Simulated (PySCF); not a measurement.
Gas-phase reaction: 2 SnCl3 → SnCl2 + SnCl4

Energies from PySCF (xtb for GFN2), thermal terms from the rigid-rotor harmonic-oscillator model, ideal gas at 1 bar. † marks an energy on the PBE0/def2-TZVP geometry and frequencies; other levels use their own. MP2 and CCSD(T) freeze the core. Open shells (unrestricted): SnCl3 (multiplicity 2); the rest are closed-shell singlets. GFN2 has no spin-polarisation term. B3LYP is the form with VWN-RPA correlation. Sn: scalar-relativistic def2 core potential, no spin-orbit coupling. SnCl3: computed as isolated molecules; such fragments, hydroxides, amides, oligomers or adducts are transient or little studied in the gas. MP2 isn't extrapolated to the basis-set limit. CCSD(T) isn't extrapolated to the basis-set limit.

```
level              ΔH°(298 K), kJ
-----------------  --------------
B3LYP/def2-TZVP†              [?]
CCSD(T)/def2-SVP†            -167
GFN2-xTB                      [?]
MP2/def2-SVP†                -165
PBE/def2-SVP                  [?]
PBE0/def2-QZVP†              -151
PBE0/def2-SVP†               -147
PBE0/def2-TZVP               -151
LDA/def2-TZVP†                [?]
```

Question: What belongs in the gaps?

Answer: 
- B3LYP/def2-TZVP†, ΔH°(298 K), kJ: -151
- GFN2-xTB, ΔH°(298 K), kJ: -83
- PBE/def2-SVP, ΔH°(298 K), kJ: -136
- LDA/def2-TZVP†, ΔH°(298 K), kJ: -154
